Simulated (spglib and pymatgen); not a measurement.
Space group Pbcn (No. 60); a = 14.4446 Å, b = 5.7947 Å, c = 5.1016 Å, α = β = γ = 90.00°

```csv
atom,site,symmetry,x,y,z
Mn,4c,.2.,0.0000,0.3268,0.2500
Nb,8d,1,0.3389,0.3176,0.2436
O,8d,1,0.2441,0.1246,0.4151
O,8d,1,0.4201,0.1144,0.0909
O,8d,1,0.0965,0.1027,0.0661
```

Task: Decompose the zone-centre vibrations into irreducible representations and say which are IR or Raman active.

Result: Point group mmm, 36 atoms in the primitive cell, 108 modes. Γ = 13Ag + 14B1g + 13B2g + 14B3g + 13Au + 14B1u + 13B2u + 14B3u. Acoustic: B1u + B2u + B3u. IR active: 13B1u + 12B2u + 13B3u. Raman active: 13Ag + 14B1g + 13B2g + 14B3g. Silent: 13Au. (Labels as in phonopy's character tables, standard setting.)

Task: Which tensor components does the point group allow?

Result: 
| Quantity | Value |
|---|---|
| Point group | mmm |
| Centre of inversion | yes |
| Chiral (Sohncke) group | no |
| Spontaneous polarisation | forbidden |
| Dielectric tensor | 3 independent; non-zero ε11, ε22, ε33 |
| Piezoelectric tensor | all zero |
| Elastic tensor | 9 independent; non-zero C11, C12, C13, C22, C23, C33, C44, C55, C66 |

(Cartesian frame: a along x, b in the xy plane; Voigt indices.)

The structure is the DFT-relaxed one (GGA, GGA+U or r2SCAN) of Materials Project entry mp-22100. Worked out with spglib and pymatgen to 0.01 Å.
